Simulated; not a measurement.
# Sensitivity of the G0W0 gap of Si2As4W (monolayer)

Aim: change settings of a G0W0 run on Si2As4W (monolayer) and see what moves.

Main program and level: unnamed code; G0W0 on LDA, plane waves, PAW; PAW set soft_1.

## 1. The starting structure

The cell holds 7 atoms: 1 W, 4 As and 2 Si. Cell: a = 3.552 Å, b = 3.552 Å, c = 42.800 Å, α = 90.0°, β = 90.0°, γ = 120.0°. Vacuum lies along c.

As a file:

```cif
data_structure
_symmetry_space_group_name_H-M 'P 1'
_symmetry_Int_Tables_number 1
_cell_length_a 3.5516
_cell_length_b 3.5516
_cell_length_c 42.8000
_cell_angle_alpha 90.000
_cell_angle_beta 90.000
_cell_angle_gamma 120.000
_cell_volume 467.54
loop_
_atom_site_label
_atom_site_type_symbol
_atom_site_fract_x
_atom_site_fract_y
_atom_site_fract_z
_atom_site_occupancy
W1 W 0.00000 0.00000 0.50000 1
As2 As 0.33333 0.66667 0.53451 1
As3 As 0.33333 0.66667 0.46549 1
Si4 Si 0.33333 0.66667 0.58865 1
Si5 Si 0.33333 0.66667 0.41135 1
As6 As 0.66667 0.33333 0.61437 1
As7 As 0.66667 0.33333 0.38563 1
```

The structure was relaxed with LDA. The runs that relaxed it are not among those shown. Spin-orbit coupling is left out unless a step names it. The Coulomb interaction is cut off across the vacuum.

## 2. The base run: 6×6×1 mesh, 258 empty bands, screening to 39 eV, PAW set soft_1 files

G0W0 replaces the xc potential by the self-energy, built once from these orbitals. Only a window of levels is corrected, while the sums run over the empty bands that the input names. This step takes PAW set soft_1 files.

File input.yaml:

```yaml
crystal:
  lattice:
    - [3.5515699494, 0.0, 0.0]
    - [-1.7757849747, 3.0757497995, 0.0]
    - [0.0, 0.0, 42.8]
  atoms:
    - { symbol: W, position: [0.0, 0.0, 0.5] }
    - { symbol: As, position: [0.3333333333, 0.6666666667, 0.5345136757] }
    - { symbol: As, position: [0.3333333333, 0.6666666667, 0.4654863243] }
    - { symbol: Si, position: [0.3333333333, 0.6666666667, 0.5886517272] }
    - { symbol: Si, position: [0.3333333333, 0.6666666667, 0.4113482728] }
    - { symbol: As, position: [0.6666666667, 0.3333333333, 0.6143724848] }
    - { symbol: As, position: [0.6666666667, 0.3333333333, 0.3856275152] }
  periodic: [true, true, false]
kpoints:
  mp_grid: { grid: [6, 6, 1] }
hamiltonian:
  xc: lda
  pseudopotentials: { kind: paw, paw: { folder: soft_1 }, xc_functional: pbe }
scf:
  occupations: { method: fixed }
gw:
  n_empty_bands: 258
  ecut_chi: 39.0
  qp_bands: [v2, c2]
  qp_kpoints: band_edges
  screening: { model: contour_deformation }
```

Run with:

```
> dft run input.yaml --threads 4 --pin off --max-ram 17510MiB --backend cpu --events-out ev --progress --plain --runs-dir out
```

Numbers of over 12 decimals in the logs are rounded to 6 here.

The log of the run:

```text
Engine: dft, aarch64-unknown-linux-gnu
Pseudopotentials: kind: paw
Pseudopotential: W, paw, valence charge 14, recommended cutoff 420 eV (normal), soft_1/W.paw
Pseudopotential: As, paw, valence charge 15, recommended cutoff 420 eV (normal), soft_1/As.paw
Pseudopotential: Si, paw, valence charge 4, recommended cutoff 420 eV (normal), soft_1/Si.paw
Functional definition: SPW92
  exchange = slater_x
  correlation = pw_c
Crystal: 7 atoms, lattice volume = 467.536 Å³
Basis set: ecut = 420 eV, 9017 PW (Γ)
Bands: 50, of which v1, the nominal top of the filled ones, is band 41 counted from 1 (40 counted from 0)
Symmetry: 12 space group operations
Space group: P-6m2 (ITA 187), of the structure as read, at distance tolerance 7.8e-5 Å
k-points: 7 of 36 (time reversal used)
Non-local potential: W, projectors of the file, l = 0: 3, l = 1: 2, l = 2: 2, l = 3: 1
Non-local potential: As, projectors of the file, l = 0: 2, l = 1: 2, l = 2: 3, l = 3: 1
Non-local potential: Si, projectors of the file, l = 0: 2, l = 1: 2, l = 2: 1
PAW form: soft (Blöchl's): semilocal exchange-correlation on the pseudo side does not see the compensation charge
PAW frozen core: W, regenerated for the run's functional, and the local potential with it (the file was generated under x = pbe(κ = 0.804, μ = 0.219515), c = pbe(β = 0.066725))
PAW frozen core: As, regenerated for the run's functional, and the local potential with it (the file was generated under x = pbe(κ = 0.804, μ = 0.219515), c = pbe(β = 0.066725))
PAW frozen core: Si, regenerated for the run's functional, and the local potential with it (the file was generated under x = pbe(κ = 0.804, μ = 0.219515), c = pbe(β = 0.066725))
PAW one-centre angular grid: W, 590 points (default); XC on 64 Gauss nodes
PAW one-centre angular grid: As, 590 points (default); XC on 64 Gauss nodes
PAW one-centre angular grid: Si, 110 points (default); XC on 64 Gauss nodes
Initial density: superposition of atomic densities (neutral atoms: chi_scale 0, normalization atom)
Initial wavefunctions: pseudopotential atomic-orbital guess
Functional: x = slater, c = lda
SCF iter   1: F=—  HF=-30443.663351 eV  |F-HF|=—  |Δ(HF+E_count)|=         —  Δρ=2.18e-2  dr2=3.63e0  ethr=3.10e-3  ⟨swp⟩=6.9  Hψ=1578  notcnv=0  defer=44
preconditioner: auto → Resta (q_TF=auto, 2.041 Å⁻¹)  ε∞=2.3  [insulator: Δε(μ)=0.355 eV  Ē_g=8.657 eV  n_scr=26 (ndim 8)  ℏωp=10.0 eV  f_vac=0.680  ε∞_Penn≈2.3  vacuum switching on, ρ_ref=5.4e-3 e/Å³]
SCF iter   2: F=—  HF=-30443.050964 eV  |F-HF|=—  |Δ(HF+E_count)|=   6.12e-1  Δρ=1.28e-2  dr2=2.23e0  ethr=3.10e-3  ⟨swp⟩=3.7  Hψ=625  notcnv=0  defer=47
SCF iter   3: F=—  HF=-30443.007097 eV  |F-HF|=—  |Δ(HF+E_count)|=   4.39e-2  Δρ=8.91e-3  dr2=2.48e0  ethr=2.72e-3  ⟨swp⟩=4.1  Hψ=600  notcnv=0  defer=45
[...]
eigenvalues of the whole cell's RPA ε∞ on this k-mesh (on a slab, of 1 + 4πα/V) = 1.2709, 10.3548, 10.3548; static W/v taken at q = 0 is 0.246423
  gw.qp_kpoints: band_edges: 6 of 7 stored k-points solved, in 1 pass; an edge of the gap read off the rows below is read off those points alone
    valence top: of the k-points left out ik 4 came nearest to being solved in a further pass, in band 41 (counted from 1, as in the quasiparticle table): it holds the edge there only if its correction is more favourable than any solved in that band by at least 0.956 eV; those differ by 0.242 eV
    conduction bottom: of the k-points left out ik 4 came nearest to being solved in a further pass, in band 43 (counted from 1, as in the quasiparticle table): it holds the edge there only if its correction is more favourable than any solved in that band by at least 0.795 eV; those differ by 0.762 eV
  `?` marks the rows in doubt; gw_qp.tsv's column doubts and the gw_qp event give each row's grounds
    ik  band        ε_KS         Σx   Σc(E_QP)       V_xc       Z   E_QP_lin       E_QP  E_QP is
     0    40     -5.6637   -16.8433     1.5298   -15.6088  0.6885    -5.3783    -5.3685  root
     0    41     -5.2576   -17.0822     1.0720   -16.4303  0.6785    -4.8542    -4.8375  root
     0    42     -2.4189    -9.9421    -3.8798   -15.0458  0.6914    -1.3986    -1.1949  root ?
     0    43     -2.4073   -10.1912    -3.8712   -15.2989  0.6898    -1.3744    -1.1708  root ?
     1    40     -6.0932   -16.1563     1.7113   -14.7061  0.6986    -5.8504    -5.8322  root
     1    41     -5.4424   -17.6419     1.1889   -16.8934  0.6736    -5.0205    -5.0020  root
     1    42     -3.0927    -9.5742    -3.3589   -13.8636  0.6881    -2.4310    -2.1622  root ?
     1    43     -2.9523    -9.9669    -3.5168   -14.4639  0.6892    -2.2141    -1.9721  root ?
     2    40     -6.3118   -18.3526     1.8364   -16.9575  0.6651    -5.8916    -5.8706  root
     2    41     -5.9972   -17.1109     1.2988   -16.1931  0.6609    -5.6331    -5.6161  root
     2    42     -3.6854   -10.5607    -3.2653   -14.8126  0.6891    -2.9530    -2.6988  root ?
     2    43     -3.4975    -8.4512    -3.4018   -12.7848  0.6935    -2.8454    -2.5658  root ?
     3    40     -6.0462   -16.7917     1.2927   -15.8487  0.6647    -5.7108    -5.6965  root
     3    41     -5.7378   -17.4791     1.6601   -16.2334  0.6865    -5.3406    -5.3235  root
     3    42     -3.6441    -8.9969    -3.1755   -13.0932  0.6964    -3.0002    -2.7234  root ?
     3    43     -3.6216    -7.9712    -3.8632   -12.3094  0.6965    -3.0190    -3.1466  root ?
     5    40     -6.5244   -15.9441     1.8992   -14.2215  0.6801    -6.3519    -6.3478  root
     5    41     -5.5244   -17.9465     0.9357   -17.5343  0.6703    -5.0259    -5.0009  root
     5    42     -3.9006   -13.1838    -3.0209   -17.2412  0.6796    -3.0991    -2.8641  root ?
     5    43     -3.2968   -13.8767    -3.7960   -18.7739  0.6428    -2.4392    -2.1956  root ?
     6    40     -6.9065   -15.4489     1.9322   -13.5854  0.6692    -6.8386    -6.8378  root
     6    41     -4.8773   -18.2789     0.3516   -18.5507  0.6768    -4.2832    -4.2538  root
     6    42     -4.3745   -14.8145    -2.8169   -18.6147  0.6735    -3.5566    -3.3912  root ?
     6    43     -3.8126   -11.9340    -3.3589   -16.3404  0.6865    -2.9867    -2.7651  root ?
[key lines of the parts left out:]
SCF converged after 10 iterations
Free energy (F): -30442.722323 eV
Fermi energy:    -4.877266 eV
```

It took 3.4 min on 4 threads of Arm Neoverse V1, shared host; peak memory 3.3 GiB; 13 min of CPU time.

This step gave:

```yaml
bands_summed: 299
plane_waves_in_the_screening_matrix: 241
q_points_in_the_mesh: 36
g0w0_gap_on_the_mesh: 0.8626 eV
k_of_the_valence_top: 0.3333, 0.3333, 0
k_of_the_conduction_bottom: 0.3333, 0.3333, 0
starting_gap_on_the_mesh: 0.5028 eV
z_at_the_valence_top: 0.6768
z_at_the_conduction_bottom: 0.6735
least_direct_g0w0_gap_on_the_computed_points: 0.8626 eV
```

The gap on the mesh goes from 0.50 eV to 0.86 eV, a correction of +0.36 eV. The program marks an edge row as in doubt. Between the two edge states, bare exchange in place of the xc potential would open the gap by 3.53 eV, and correlation takes back 3.17 eV.

## 3. Variant: frequency model

Changes to input.yaml since step 2:

```diff
@@ -26,2 +26,2 @@
   qp_kpoints: band_edges
-  screening: { model: contour_deformation }
+  screening: { model: godby_needs }
```

The log of the run:

```text
[...]
Crystal: 7 atoms, lattice volume = 467.536 Å³
Basis set: ecut = 420 eV, 9017 PW (Γ)
Bands: 50, of which v1, the nominal top of the filled ones, is band 41 counted from 1 (40 counted from 0)
[... 1 set-up line left out ...]
[...]
k-points: 7 of 36 (time reversal used)
[...]
SCF iter   1: F=—  HF=-30443.663351 eV  |F-HF|=—  |Δ(HF+E_count)|=         —  Δρ=2.18e-2  dr2=3.63e0  ethr=3.10e-3  ⟨swp⟩=6.9  Hψ=1578  notcnv=0  defer=44
[...]
SCF iter  10: F=-30442.722323 eV  HF=-30442.722323 eV  |F-HF|=1.82e-8  |Δ(HF+E_count)|=   1.52e-7  Δρ=2.15e-6  dr2=4.76e-8  ethr=1.22e-10  ⟨swp⟩=20.0  Hψ=2171  notcnv=0
SCF 1 converged in 10 iterations: F = -30442.722323 eV  dr2 = 4.76e-8
[...]
NSCF: frozen V_eff on 7 k-points
G₀W₀ screening: q 1/7
[... further progress lines ...]
SCF converged after 10 iterations
Free energy (F): -30442.722323 eV
[...]
Internal energy: -30442.722323 eV  (E = F + TS)
E sigma→0 (E₀):  -30442.722323 eV
Fermi energy:    -4.877266 eV
[...]
--- Band table (eV; the first three rows and the last of 7) ---
  k-point 0: bands = [... 37 lower, -5.7094, -5.6637, -5.6637, -5.2576, -2.4189, -2.4073, -2.1874, -2.1874, ... 5 higher]
  k-point 1: bands = [... 37 lower, -6.3584, -6.2442, -6.0932, -5.4424, -3.0927, -2.9523, -2.1156, -2.1078, ... 5 higher]
  k-point 2: bands = [... 37 lower, -7.0179, -6.4214, -6.3118, -5.9972, -3.6854, -3.4975, -3.3412, -2.8688, ... 5 higher]
  k-point 6: bands = [... 37 lower, -7.1697, -6.9767, -6.9065, -4.8773, -4.3745, -3.8126, -2.9285, -2.7030, ... 5 higher]
  ° read free of the cell's end (the report's vacuum.weakly_bound_levels)
--- G₀W₀: ω_p = 29.9837 eV, 36 q-points, 258 empty bands' worth ---
[...]
GN-PPA: 1033170/2416045 pairs with Re ω̃² < 0 across q-mesh
[...]
0    40     -5.6637   -16.8433     1.5534   -15.6088  0.7768    -5.3456    -5.3448  root
     0    41     -5.2576   -17.0822     1.0772   -16.4303  0.7788    -4.8333    -4.8323  root
     0    42     -2.4189    -9.9421    -3.9976   -15.0458  0.7815    -1.2992    -1.3128  root
     0    43     -2.4073   -10.1912    -3.9816   -15.2989  0.7814    -1.2673    -1.2813  root
     1    40     -6.0932   -16.1563     1.7159   -14.7061  0.7809    -5.8281    -5.8276  root
     1    41     -5.4424   -17.6419     1.1903   -16.8934  0.7763    -5.0017    -5.0006  root
     1    42     -3.0927    -9.5742    -3.5664   -13.8636  0.7843    -2.3650    -2.3697  root
     1    43     -2.9523    -9.9669    -3.6986   -14.4639  0.7833    -2.1481    -2.1540  root
[...]
6    40     -6.9065   -15.4489     1.8926   -13.5854  0.7667    -6.8774    -6.8774  root
     6    41     -4.8773   -18.2789     0.3763   -18.5507  0.7759    -4.2310    -4.2292  root
     6    42     -4.3745   -14.8145    -2.8896   -18.6147  0.7768    -3.4591    -3.4639  root
     6    43     -3.8126   -11.9340    -3.5065   -16.3404  0.7796    -2.9061    -2.9127  root
```

Elapsed: 3 min, on 4 threads; peak memory 3.2 GiB.

The G0W0 gap on the mesh is 0.765 eV.

Against the base:

```csv
setting,base,variant
frequency model,contour deformation,plasmon pole
```

```csv
quantity,variant,base
starting gap on the mesh,0.503,0.503
G0W0 gap on the mesh,0.765,0.863
least direct G0W0 gap on the computed points,0.765,0.863
Z at the valence top,0.776,0.677
Z at the conduction bottom,0.777,0.673
```

## 4. What came out

```json
{
  "base": "0.86 eV, 3.4 min",
  "frequency model": "0.77 eV, 3 min"
}
```

In words: Frequency model: the gap moves by −0.10 eV. All runs here use a coarse mesh and modest cutoffs; they test settings and are not final values. Mesh or cutoff lie under what a gap needs, so these runs test behaviour and cost; their gaps are not to be quoted. The mesh in the plane is coarse for a sheet; gap and any exciton binding can still move on denser ones. The many-body steps are scalar-relativistic: spin-orbit coupling is not in them. The program marks a band-edge row as in doubt, so the gap is less sure than its digits.

[Paths, hosts, dates, memory and timing lines, banners, echoed tables and standing remarks are left out of the program output.]

[Logs are printed without paths, hosts, clocks, repeated set-up lines and the standing remarks that a program may print on its own settings, such as how far it seeks lower states.]

[Runs of the session that timed out or met a known fault of the program may be left out.]

[Cells called generated may have been cut or substituted from an entry of the Crystallography Open Database or the Materials Project.]

[Hosts, paths, dates, database ids (printed as entryN), source tags and the programs' standing remarks are cut or masked in the printed files.]
